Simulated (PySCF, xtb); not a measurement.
Al(H)2(iPr) (C₃H₉Al), SMILES C[CH](C)[AlH2].

Harmonic wavenumbers (cm⁻¹) from GFN2-xTB in xtb 6.7.1 at its own minimum, in rising order: 24, 93, 132, 199, 204, 349, 453, 536, 603, 755, 893, 921, 972, 978, 1096, 1148, 1228, 1289, 1397, 1409, 1484, 1494, 1494, 1499, 1752, 1757, 2819, 2963, 2974, 2980, 2983, 2990, 2993.

**Question.** What does PBE-D3(BJ)/def2-SVP (PySCF 2.14.0) give at its own minimum? (An estimate is asked for; the answer gives what the named calculation found.)

**Answer.** 51, 170, 177, 229, 266, 331, 497, 511, 596, 765, 879, 884, 926, 952, 1082, 1137, 1177, 1253, 1335, 1353, 1405, 1422, 1423, 1433, 1845, 1855, 2878, 2938, 2939, 3012, 3013, 3042, 3042. Paired by order, the mean absolute difference is 44 cm⁻¹ and the zero-point energies are 64.1 and 64.1 kcal/mol.
